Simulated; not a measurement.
Process, species as SMILES: O[Si](O)(O)Br [bromo(trihydroxy)silane] + H+ -> O[Si](O)([OH2+])Br
Structures are relaxed separately at B3LYP-D3(BJ)/def2-TZVP, one conformer each, not searched for the lowest. Frequencies are from the program.

Wanted: proton affinity (enthalpy at 298 K, with B3LYP-D3(BJ) rigid-rotor harmonic-oscillator terms), positive where the reaction releases energy, in kcal/mol. Valence correlation only, unless marked. No spin-orbit coupling. The frozen core is the preceding noble-gas configuration, with the filled d and f shells of earlier blocks. No relativistic terms. Basis-set limits of correlation are two-point, X^-3; Hartree-Fock from the larger set. The bracket is a focal-point correction in the basis named.

```csv
level,program,proton affinity (kcal/mol),minus last row
BLYP/def2-TZVPD,unnamed code,178.8,-1.0
revPBE-D3(BJ)/def2-TZVPD,unnamed code + dftd3,182.3,2.5
revPBE/def2-TZVPD,unnamed code,181.2,1.4
PBE0/def2-TZVPD,unnamed code,180.4,0.6
PBE0/def2-QZVPP,unnamed code,181.3,1.5
LC-wPBE-D4/def2-TZVPD,unnamed code + dftd4,180.5,0.7
B2GP-PLYP-D4/def2-TZVPD,unnamed code + dftd4,178.4,-1.4
B2PLYP-D3(BJ)/def2-TZVPD,unnamed code + dftd3,178.8,-1.0
RPA@PBE/def2-TZVPP,unnamed code,185.3,5.5
SCS-MP2/6-31G,unnamed code,191.3,11.5
SCS-MP2/def2-SVP,unnamed code,188.3,8.5
CCSD/STO-3G,unnamed code,263.1,83.3
CCSD/6-31G,unnamed code,192.1,12.3
CCSD/def2-SVP,unnamed code,188.9,9.1
"RI-MP2/CBS(def2-TZVPP,def2-QZVPP)+[CCSD(T)-MP2]/def2-TZVPP",unnamed code,179.8,0.0
```
